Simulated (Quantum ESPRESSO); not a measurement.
Converging the SCF threshold: SrO (I4mm, 2 atoms in the cell)

```yaml
crystal:
  lattice:
    - [0.00000, 2.56710, 2.56710]
    - [2.56710, 0.00000, 2.56710]
    - [2.56710, 2.56710, 0.00000]
  atoms:
    - { symbol: Sr, position: [0.00974, 0.00974, 0.99026] }
    - { symbol: O, position: [0.50000, 0.50000, 0.50000] }
```

Level of theory: PBEsol, PSlibrary PAW (PBE, semicore) pseudopotentials (plane waves; Quantum ESPRESSO).

Base settings: ecutwfc = 55 Ry; ecutrho = 385 Ry; occupations = smearing; smearing = fd; degauss = 0.0036749 Ry; input_dft = pbesol; potentials = {Sr: Sr.pbe-spn-kjpaw_psl.1.0.0.UPF, O: O.pbe-n-kjpaw_psl.0.1.UPF}; K_POINTS = automatic 7 7 7 0 0 0; conv_thr = 1e-08 Ry; mixing_beta = 0.7.

The mesh stays at the base's, so the ladder's end is converged at best in this setting alone.

Only quantities that move along the ladder and can be compared are tabulated.

The count of work is k-points × plane waves × bands × iterations; it is no time. 

The starting cell has typed, rounded lattice constants, without a prior relaxation at this level. Its lattice was rescaled by up to half a per cent. One atom was moved a little off its site on purpose. Another mesh or the band path of this cell gives a smaller gap, so this value is not converged in the mesh.

```tsv
conv_thr	free energy less the last step's (meV/atom)	pressure (GPa)	largest difference of a force vector from the last step's (eV/Å)	gap on the mesh (eV)	count of work / last
0.0073 Ry	2.56	-0.76	0.012	3.201	0.29
0.00073 Ry	0.29	1.38	0.005	3.302	0.36
7.3e-05 Ry	0.00	-0.55	0.000	3.293	0.43
7.3e-06 Ry	0.00	-0.55	0.000	3.293	0.43
7.3e-07 Ry	0.00	-0.68	0.000	3.293	0.57
7.3e-08 Ry	0.00	-0.64	0.000	3.294	0.64
1e-08 Ry	0.00	-0.64	0.000	3.294	0.64
7.3e-09 Ry	0.00	-0.64	0.000	3.294	0.64
7.3e-10 Ry	0.00	-0.62	0.000	3.294	0.79
7.3e-12 Ry	0.00	-0.63	0.000	3.294	0.93
7.3e-14 Ry	0.00	-0.63	0.000	3.294	1.0
```

Coarsest conv_thr that holds the free energy within 1 meV/atom of the last step, with all finer ones: 0.00073 Ry, at 0.36 of the last step's count of work; the step before is off by 2.6 meV/atom.

Coarsest conv_thr that holds the pressure within 0.1 GPa of the last step, with all finer ones: 7.3e-05 Ry, at 0.43 of the last step's count of work; the step before is off by 2.0 GPa.

Coarsest conv_thr that holds the forces within 0.01 eV/Å of the last step, with all finer ones: 0.00073 Ry, at 0.36 of the last step's count of work; the step before is off by 0.012 eV/Å.
